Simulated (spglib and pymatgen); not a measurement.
**Nb₅SiB₂ in I4/mcm**

Space group I4/mcm (No. 140); a = 6.2702 Å, b = 6.2702 Å, c = 11.6804 Å, α = 90.00°, β = 90.00°, γ = 90.00°

```json
[
 {"atom": "Nb", "site": "4c", "symmetry": "4/m..", "x": "0.0000", "y": "0.0000", "z": "0.0000"},
 {"atom": "Nb", "site": "16l", "symmetry": "..m", "x": "0.3306", "y": "0.1694", "z": "0.1378"},
 {"atom": "Si", "site": "4a", "symmetry": "422", "x": "0.0000", "y": "0.0000", "z": "0.2500"},
 {"atom": "B", "site": "8h", "symmetry": "m.2m", "x": "0.1120", "y": "0.3880", "z": "0.0000"}
]
```

Question: List all atoms of the conventional cell.

Answer: 32 atoms, in fractional coordinates:

| atom | x | y | z |
|---|---|---|---|
| Nb | 0.0000 | 0.0000 | 0.0000 |
| Nb | 0.0000 | 0.0000 | 0.5000 |
| Nb | 0.5000 | 0.5000 | 0.0000 |
| Nb | 0.5000 | 0.5000 | 0.5000 |
| Nb | 0.1694 | 0.3306 | 0.3622 |
| Nb | 0.1694 | 0.3306 | 0.6378 |
| Nb | 0.1694 | 0.6694 | 0.1378 |
| Nb | 0.1694 | 0.6694 | 0.8622 |
| Nb | 0.3306 | 0.1694 | 0.1378 |
| Nb | 0.3306 | 0.1694 | 0.8622 |
| Nb | 0.3306 | 0.8306 | 0.3622 |
| Nb | 0.3306 | 0.8306 | 0.6378 |
| Nb | 0.6694 | 0.1694 | 0.3622 |
| Nb | 0.6694 | 0.1694 | 0.6378 |
| Nb | 0.6694 | 0.8306 | 0.1378 |
| Nb | 0.6694 | 0.8306 | 0.8622 |
| Nb | 0.8306 | 0.3306 | 0.1378 |
| Nb | 0.8306 | 0.3306 | 0.8622 |
| Nb | 0.8306 | 0.6694 | 0.3622 |
| Nb | 0.8306 | 0.6694 | 0.6378 |
| Si | 0.0000 | 0.0000 | 0.2500 |
| Si | 0.0000 | 0.0000 | 0.7500 |
| Si | 0.5000 | 0.5000 | 0.2500 |
| Si | 0.5000 | 0.5000 | 0.7500 |
| B | 0.1120 | 0.3880 | 0.0000 |
| B | 0.1120 | 0.6120 | 0.5000 |
| B | 0.3880 | 0.1120 | 0.5000 |
| B | 0.3880 | 0.8880 | 0.0000 |
| B | 0.6120 | 0.1120 | 0.0000 |
| B | 0.6120 | 0.8880 | 0.5000 |
| B | 0.8880 | 0.3880 | 0.5000 |
| B | 0.8880 | 0.6120 | 0.0000 |

Structure: Materials Project mp-1209930, relaxed with DFT. Worked out with spglib and pymatgen to 0.01 Å.
